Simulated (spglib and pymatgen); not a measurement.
## CaZn₃Ni₂ structure problem

```
CELL_PARAMETERS angstrom
      8.92684     0.00000     0.00000
     -4.46342     7.73087     0.00000
      0.00000     0.00000     4.02636
ATOMIC_POSITIONS crystal
  Ca 0.00000 0.00000 0.50000
  Ca 0.33333 0.66667 0.00000
  Ca 0.66667 0.33333 0.00000
  Zn 0.50000 0.00000 0.50000
  Zn 0.50000 0.50000 0.50000
  Zn 0.00000 0.50000 0.50000
  Zn 0.29196 0.00000 0.00000
  Zn 0.70804 0.00000 0.00000
  Zn 0.29196 0.29196 0.00000
  Zn 0.70804 0.70804 0.00000
  Zn 0.00000 0.29196 0.00000
  Zn 0.00000 0.70804 0.00000
  Ni 0.18160 0.36320 0.50000
  Ni 0.81840 0.63680 0.50000
  Ni 0.81840 0.18160 0.50000
  Ni 0.18160 0.81840 0.50000
  Ni 0.63680 0.81840 0.50000
  Ni 0.36320 0.18160 0.50000
```

Task: Convert this structure to an XYZ file.

Result: 
```xyz
18
Lattice="8.9268 0.0000 0.0000 -4.4634 7.7309 0.0000 0.0000 0.0000 4.0264" Properties=species:S:1:pos:R:3 pbc="T T T"
Ca     0.0000     0.0000     2.0132
Ca     0.0000     5.1539     0.0000
Ca     4.4634     2.5770     0.0000
Zn     4.4634     0.0000     2.0132
Zn     2.2317     3.8654     2.0132
Zn    -2.2317     3.8654     2.0132
Zn     2.6063     0.0000     0.0000
Zn     6.3206     0.0000     0.0000
Zn     1.3031     2.2571     0.0000
Zn     3.1603     5.4738     0.0000
Zn    -1.3031     2.2571     0.0000
Zn    -3.1603     5.4738     0.0000
Ni     0.0000     2.8079     2.0132
Ni     4.4634     4.9230     2.0132
Ni     6.4952     1.4039     2.0132
Ni    -2.0317     6.3269     2.0132
Ni     2.0317     6.3269     2.0132
Ni     2.4317     1.4039     2.0132
```

Structure: Materials Project mp-542953, relaxed with DFT. Analysis: spglib and pymatgen, 0.01 Å.
